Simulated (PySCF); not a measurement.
Gas-phase reaction: 6 C₃H₄ (propyne) + C₂H₆ ⇌ 5 C₄H₆ (butadiene)

Computed with PySCF (xtb for GFN2) and rigid-rotor harmonic-oscillator thermochemistry at 1 bar. Table values come from the NASA 1993 polynomials. † marks an energy on the PBE0/def2-TZVP geometry and frequencies; other levels use their own. MP2 and CCSD(T) freeze the core. 6-31G* has spherical d functions here. All species are closed-shell singlets. B3LYP is the form with VWN-RPA correlation. MP2 isn't extrapolated to the basis-set limit. CCSD(T) isn't extrapolated to the basis-set limit.

| level | ΔH°(298 K), kJ |
|---|---|
| table | -473.2 |
| B3LYP/6-31G* | -523.5 |
| CCSD(T)/def2-SVP† | [?] |
| CCSD(T)/def2-TZVPP† | -476.4 |
| GFN2-xTB | -323.7 |
| HF/6-31G* | -451.9 |
| MP2/def2-SVP† | [?] |
| PBE/def2-SVP | -563.2 |
| PBE0/def2-QZVP† | -519.7 |
| r2SCAN/def2-TZVP† | -528.7 |
| LDA/def2-TZVP† | [?] |
| ωB97M-V/def2-TZVP† | [?] |

Problem. Complete the blanks.

Solution. 
- CCSD(T)/def2-SVP†, ΔH°(298 K), kJ: -499.5
- MP2/def2-SVP†, ΔH°(298 K), kJ: -430.1
- LDA/def2-TZVP†, ΔH°(298 K), kJ: -599.4
- ωB97M-V/def2-TZVP†, ΔH°(298 K), kJ: -471.2
